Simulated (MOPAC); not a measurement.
Input for MOPAC: PM7 on CH3GeNO (SMILES O=C=[N][GeH3]), a point of a torsion scan.

```
PM7 1SCF PRECISE CHARGE=0 THREADS=1
CH3GeNO

O      3.03608073 1    -0.04357880 1     0.09337698 1
C      1.88094627 1    -0.03353104 1     0.06040531 1
N      0.69408237 1    -0.02720452 1     0.02263491 1
Ge    -1.08702442 1     0.01121937 1    -0.00569454 1
H     -1.48457222 1     1.32514556 1     0.58056126 1
H     -1.53743677 1    -1.14696870 1     0.82094009 1
H     -1.47703156 1    -0.11990253 1    -1.44026051 1
```

Program output:

```
*******************************************************************************
 **                                                                           **
 **                              MOPAC v23.2.5                                **
 **                                                                           **
 *******************************************************************************
 ** MOPAC's Digital Object Identifier: https://doi.org/10.5281/zenodo.6511958 **
 **                                                                           **
 ** Please cite the open-source release paper for use of this MOPAC version:  **
 ** J. E. Moussa and J. J. P. Stewart (2026)                                  **
 ** MOPAC: An open-source semiempirical molecular orbital program             **
 ** J. Open Source Softw., 11(119), 8025, https://doi.org/10.21105/joss.08025 **
 *******************************************************************************

                              PM7 CALCULATION RESULTS

 *******************************************************************************
 *  PM7        - The PM7 Hamiltonian to be used
 *
 *
 *
 *                 CHARGE ON SYSTEM = 0
 *
 *
 *
 *  PRECISE    - TIGHTER CRITERIA TO BE USED
 *  1SCF       - DO 1 SCF AND THEN STOP
 *  THREADS=1  - MULTI-THREADING NOT USED
 *  T=         - A TIME OF 172800.0 SECONDS REQUESTED
 *  DUMP=N     - RESTART FILE WRITTEN EVERY 7200.0 SECONDS REQUESTED
 *******************************************************************************
PM7 1SCF PRECISE CHARGE=0 THREADS=1
 CH3GeNO

   ATOM   CHEMICAL          X               Y               Z
  NUMBER   SYMBOL      (ANGSTROMS)     (ANGSTROMS)     (ANGSTROMS)

     1       O          3.03608073  *  -0.04357880  *   0.09337698  *
     2       C          1.88094627  *  -0.03353104  *   0.06040531  *
     3       N          0.69408237  *  -0.02720452  *   0.02263491  *
     4      Ge         -1.08702442  *   0.01121937  *  -0.00569454  *
     5       H         -1.48457222  *   1.32514556  *   0.58056126  *
     6       H         -1.53743677  *  -1.14696870  *   0.82094009  *
     7       H         -1.47703156  *  -0.11990253  *  -1.44026051  *



          CARTESIAN COORDINATES

    NO.       ATOM           X           Y           Z

     1         O          3.0361     -0.0436      0.0934
     2         C          1.8809     -0.0335      0.0604
     3         N          0.6941     -0.0272      0.0226
     4        Ge         -1.0870      0.0112     -0.0057
     5         H         -1.4846      1.3251      0.5806
     6         H         -1.5374     -1.1470      0.8209
     7         H         -1.4770     -0.1199     -1.4403

 General Reference for PM7:
 "Optimization of Parameters for Semiempirical Methods VI: More Modifications to the
 NDDO Approximations and Re-optimization of Parameters", J. J. P. Stewart, J. Mol. Mod., 1:32, 19 (2013)
 https://link.springer.com/article/10.1007/s00894-012-1667-x

           Empirical Formula: C H3 N O Ge  =     7 atoms



      MOLECULAR POINT GROUP   :   C3v


      RHF CALCULATION, NO. OF DOUBLY OCCUPIED LEVELS = 11


 -------------------------------------------------------------------------------
 PM7 1SCF PRECISE CHARGE=0 THREADS=1
 CH3GeNO



     1SCF WAS SPECIFIED, SO BFGS WAS NOT USED
     SCF FIELD WAS ACHIEVED


                              PM7 CALCULATION
                                                       MOPAC v23.2.5 Linux




          FINAL HEAT OF FORMATION =        -10.93149 KCAL/MOL =     -45.73734 KJ/MOL


          COSMO AREA              =        114.59 SQUARE ANGSTROMS
          COSMO VOLUME            =         99.56 CUBIC ANGSTROMS

          IONIZATION POTENTIAL    =         10.119902 EV
          HOMO LUMO ENERGIES (EV) =        -10.120 -1.254
          NO. OF FILLED LEVELS    =         11
          MOLECULAR WEIGHT        =        117.6308         POINT GROUP:  C3v

          MOLECULAR DIMENSIONS (Angstroms)

            Atom       Atom       Distance
            H     7    O     1     4.76718
            H     6    H     5     2.48431
            H     7    H     5     2.04773


          SCF CALCULATIONS        =          1





   ATOM   CHEMICAL          X               Y               Z
  NUMBER   SYMBOL      (ANGSTROMS)     (ANGSTROMS)     (ANGSTROMS)

     1       O          3.03608073  *  -0.04357880  *   0.09337698  *
     2       C          1.88094627  *  -0.03353104  *   0.06040531  *
     3       N          0.69408237  *  -0.02720452  *   0.02263491  *
     4      Ge         -1.08702442  *   0.01121937  *  -0.00569454  *
     5       H         -1.48457222  *   1.32514556  *   0.58056126  *
     6       H         -1.53743677  *  -1.14696870  *   0.82094009  *
     7       H         -1.47703156  *  -0.11990253  *  -1.44026051  *

                             CARTESIAN COORDINATES

   1    O        3.036080730    -0.043578800     0.093376980
   2    C        1.880946270    -0.033531040     0.060405310
   3    N        0.694082370    -0.027204520     0.022634910
   4   Ge       -1.087024420     0.011219370    -0.005694540
   5    H       -1.484572220     1.325145560     0.580561260
   6    H       -1.537436770    -1.146968700     0.820940090
   7    H       -1.477031560    -0.119902530    -1.440260510


           Empirical Formula: C H3 N O Ge  =     7 atoms



      MOLECULAR POINT GROUP   :   C3v


                  EIGENVALUES
 -36.19408 -31.92532 -21.31313 -17.46034 -15.86416 -15.86380 -14.71619 -12.80538
 -12.80498 -10.12117 -10.11990  -1.25386   0.95591   0.95919   2.26194   2.26222
   3.02828   4.46527   6.35387


              NET ATOMIC CHARGES AND DIPOLE CONTRIBUTIONS

  ATOM NO.   TYPE          CHARGE      No. of ELECS.   s-Pop       p-Pop
    1          O          -0.399660        6.3997     1.86199     4.53767
    2          C           0.602587        3.3974     1.02409     2.37332
    3          N          -0.737640        5.7376     1.60103     4.13661
    4         Ge           0.172851        3.8271     1.03186     2.79529
    5          H           0.119850        0.8801     0.88015
    6          H           0.120763        0.8792     0.87924
    7          H           0.121250        0.8788     0.87875
 DIPOLE           X         Y         Z       TOTAL
 POINT-CHG.    -6.352     0.120    -0.118     6.355
 HYBRID         0.996    -0.012     0.025     0.997
 SUM           -5.356     0.108    -0.092     5.358


          ATOMIC ORBITAL ELECTRON POPULATIONS

     Atom    s        px        py        pz
    1  O   1.86199   1.17586   1.68108   1.68073
    2  C   1.02409   0.78430   0.79454   0.79449
    3  N   1.60103   1.11448   1.51122   1.51091
    4 Ge   1.03186   0.53600   1.12925   1.13005
    5  H   0.88015
    6  H   0.87924
    7  H   0.87875

 **********************
 *                    *
 * JOB ENDED NORMALLY *
 *                    *
 **********************




 == MOPAC DONE ==
```

The run finished.

Cost: about 0.010 core-seconds (a rough figure).
